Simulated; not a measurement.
Band structure of a (100) slab of Si (cut from a parent of space group no. 227; 4 atoms in the cell).

```
Si
1.0
    3.84928     0.00000     0.00000
   -3.84928     3.84928     0.00000
    0.00000     0.00000    18.08280
Si
4
Direct
  0.50306   0.00260   0.39040
  0.99653   0.50618   0.60842
  0.49741   0.49490   0.53893
  0.00301   0.99633   0.46226
```

Method of the run: PBE, PAW files (plane waves).

Settings: kpoints.mp_grid.grid = 8 6 1; hamiltonian.xc = pbe; hamiltonian.pseudopotentials = {kind: paw} (the program's default PAW files); scf.occupations.method = gaussian; scf.occupations.width = 0.1 eV; kpoints.band_path.path = [[0.5, 0.0, 0.0], [0.0, 0.0, 0.0], [0.0, 0.5, 0.0], [0.5, 0.0, 0.0]]; kpoints.band_path.npoints = 8.

The starting cell comes from a database of computed structures (which also holds hypothetical and non-ambient phases and stackings), without a prior relaxation at this level. The slab is cut from that crystal, and its faces are unrelaxed. Its atoms were displaced at random. Spin polarisation is off, though cut faces can carry moments; the slab shows no gap.

Levels in eV from the Fermi level, bands 5 to 11:
```csv
point,5,6,7,8,9,10,11
M,-3.01,-2.99,-1.35,-1.29,0.17,0.20,2.77
Γ,-1.92,-1.47,-0.79,0.39,1.24,1.63,1.84
X,-1.36,-1.32,-1.25,-1.09,0.92,0.96,2.61
```

Bands cross the Fermi level along this path, so the cell is metallic at this level.

Keys are those of the program.
